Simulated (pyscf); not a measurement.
7 gas-phase steps of one pattern: four-centre exchange on the singlet surface, Cl–H + Ge–Se or Cl–H + O–Si or Cl–H + Se–Si or Cl–H + S–Si or F–H + S–Si or H–I + S–Si broken and Cl–Ge + H–Se or Cl–Si + H–O or Cl–Si + H–S or Cl–Si + H–Se or F–Si + H–S or H–S + I–Si formed. PySCF, gas phase, ωB97X-D3(BJ)/def2-SVP geometries. Electronic energies in kcal/mol, from the separated reactants; ΔE‡ at ωB97M-D3(BJ)/def2-TZVP, beside the barrier at B3LYP-D3(BJ)/def2-TZVP on the same structures. Rows were drawn at random from the steps of this pattern with a verified saddle, stable references and no exit in the data more than 5 kcal/mol lower.

```json
[
 {"row": "1", "step": "H₃Si–S–SiH₃ + HF → F–SiH₃ + H₃Si–SH", "ΔE‡(B3LYP-D3(BJ))": "22.4", "ΔE‡": "23.3"},
 {"row": "2", "step": "Cl–Si(Cl)(Cl)–SeH + HCl -> H₂Se + Cl–Si(Cl)(Cl)–Cl", "ΔE‡(B3LYP-D3(BJ))": "30.5", "ΔE‡": "34.0"},
 {"row": "3", "step": "HS–Si(Cl)(Cl)–Cl + HCl -> H₂S + Cl–Si(Cl)(Cl)–Cl", "ΔE‡(B3LYP-D3(BJ))": "29.5", "ΔE‡": "32.4"},
 {"row": "4", "step": "H₃Si–S–SiH₃ + HCl → H₃Si–Cl + H₃Si–SH", "ΔE‡(B3LYP-D3(BJ))": "23.3", "ΔE‡": "25.5"},
 {"row": "5", "step": "H₂N–SiH(NH₂)–SH + HI → H₂N–SiH(NH₂)–I + H₂S", "ΔE‡(B3LYP-D3(BJ))": "10.6", "ΔE‡": "?"},
 {"row": "6", "step": "H₃Ge–SeH + HCl → H₂Se + Cl–GeH₃", "ΔE‡(B3LYP-D3(BJ))": "26.8", "ΔE‡": "31.0"},
 {"row": "7", "step": "HO–SiH₂–O–SiH₃ + HCl -> H₃Si–O–SiH₂–Cl + H₂O", "ΔE‡(B3LYP-D3(BJ))": "17.9", "ΔE‡": "17.4"}
]
```

Q: Fit ΔE‡ = a + b·ΔE‡(B3LYP-D3(BJ)) to the other rows and predict row 5.

A: Over the 6 complete rows the means are +25.1 (ΔE‡(B3LYP-D3(BJ))) and 27.3 (ΔE‡); least squares gives b = 1.32 and a = -5.8 kcal/mol, with residuals of 0.8 kcal/mol (root mean square; largest 1.4, row 6). For row 5: -5.8 + 1.32 × (+10.6) = 8.2 kcal/mol, an extrapolation. The computed barrier is 13.2 kcal/mol, 5.0 over the line. The line follows the complete rows closely but misses this one by more than their scatter. Each barrier is that of the saddle found. Elements up to Kr have no core potential and no relativistic terms here. Elements past Kr carry the def2 core potentials, without spin-orbit coupling.
